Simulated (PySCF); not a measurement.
Gas-phase reaction: 4 GeH₂ + Br₂ → Ge₃H₈ + GeBr₂

Method: PySCF energies plus ideal-gas RRHO corrections (1 bar). † marks an energy on the PBE0/def2-TZVP geometry and frequencies; other levels use their own. MP2 freezes the core. 6-31G* has spherical d functions here. All species are closed-shell singlets. B3LYP is the form with VWN-RPA correlation. Br, Ge: all electrons, no relativistic terms. GeH₂: computed as isolated molecules; such fragments, hydroxides, amides, oligomers or adducts are transient or little studied in the gas. MP2 isn't extrapolated to the basis-set limit; its ΔH°(298 K) is -956.4 kJ in def2-SVP and -989.8 kJ in def2-TZVPP. The harmonic model lacks anharmonicity and excited electronic states, which grow with temperature; levels with a mode under 35 cm⁻¹ are left out. Internal rotation in Ge₃H₈ is treated as a harmonic vibration of one conformer, which makes the entropy rough. Soft modes under 120 cm⁻¹ make the harmonic entropy rough for GeBr₂.

```
level              ΔE electronic, kJ  ΔH°(298 K), kJ  ΔS°(298 K), J/K  ΔG°(2000 K), kJ
-----------------  -----------------  --------------  ---------------  ---------------
B3LYP/def2-TZVP†                -877            -838             -421              -51
HF/6-31G*                       -862            -822             -426              -22
HF/def2-TZVP†                   -862            -822             -421              -36
MP2/def2-SVP†                   -996            -956             -421             -170
MP2/def2-TZVPP†                -1029            -990             -421             -203
PBE/def2-SVP                    -950            -912             -419             -131
PBE0/def2-SVP†                  -979            -940             -421             -153
r2SCAN/def2-TZVP†              -1008            -968             -421             -182
```
ΔH° is lowest at MP2/def2-TZVPP† and highest at HF/6-31G*. No reference value is set beside these.
